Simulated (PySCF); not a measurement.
Gas-phase reaction: SiCl3NH2 + SiHCl3 = Si2N + 3 H + 3 Cl2

Energies from PySCF (xtb for GFN2), thermal terms from the rigid-rotor harmonic-oscillator model, ideal gas at 1 bar. † marks an energy on the PBE0/def2-TZVP geometry and frequencies; other levels use their own. 6-31G* has spherical d functions here. Open shells (unrestricted): Si2N (multiplicity 2), H (multiplicity 2); the rest are closed-shell singlets. GFN2 has no spin-polarisation term. Spin-orbit splitting is ignored; it lowers the true energy and changes the entropy of Si2N. B3LYP is the form with VWN-RPA correlation. SiCl3NH2: computed as isolated molecules; such fragments, hydroxides, amides, oligomers or adducts are transient or little studied in the gas.

```tsv
level	ΔH°(298 K), kJ
B3LYP/6-31G*	(withheld)
GFN2-xTB	(withheld)
PBE/def2-TZVP†	2010
PBE0/def2-QZVP†	2098
PBE0/def2-SVP†	(withheld)
PBE0/def2-TZVP	(withheld)
r2SCAN/def2-TZVP†	2147
LDA/def2-TZVP†	2193
```

### Question
What belongs in the gaps?

### Answer

- B3LYP/6-31G*, ΔH°(298 K), kJ: 2030
- GFN2-xTB, ΔH°(298 K), kJ: 1977
- PBE0/def2-SVP†, ΔH°(298 K), kJ: 2134
- PBE0/def2-TZVP, ΔH°(298 K), kJ: 2100
